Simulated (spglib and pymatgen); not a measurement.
Space group P4mm (No. 99); a = b = 4.1331 Å, c = 14.3362 Å, α = β = γ = 90.00°

```
atom  site  symmetry       x       y       z
----  ----  --------  ------  ------  ------
La      1a       4mm  0.0000  0.0000  0.0829
La      1a       4mm  0.0000  0.0000  0.5872
La      1b       4mm  0.5000  0.5000  0.4186
La      1b       4mm  0.5000  0.5000  0.9143
Br      1a       4mm  0.0000  0.0000  0.3142
Cl      1a       4mm  0.0000  0.0000  0.8166
Cl      1b       4mm  0.5000  0.5000  0.1805
Cl      1b       4mm  0.5000  0.5000  0.6837
O       2c      2mm.  0.0000  0.5000  0.9985
O       2c      2mm.  0.0000  0.5000  0.5025
```

Question: Expand the sites to the full conventional cell.

Answer: 12 atoms, in fractional coordinates:

```csv
atom,x,y,z
La,0.0000,0.0000,0.0829
La,0.0000,0.0000,0.5872
La,0.5000,0.5000,0.4186
La,0.5000,0.5000,0.9143
Br,0.0000,0.0000,0.3142
Cl,0.0000,0.0000,0.8166
Cl,0.5000,0.5000,0.1805
Cl,0.5000,0.5000,0.6837
O,0.0000,0.5000,0.9985
O,0.5000,0.0000,0.9985
O,0.0000,0.5000,0.5025
O,0.5000,0.0000,0.5025
```

The structure is the DFT-relaxed one (GGA, GGA+U or r2SCAN) of Materials Project entry mp-1223072. (spglib and pymatgen; tolerance 0.01 Å.)
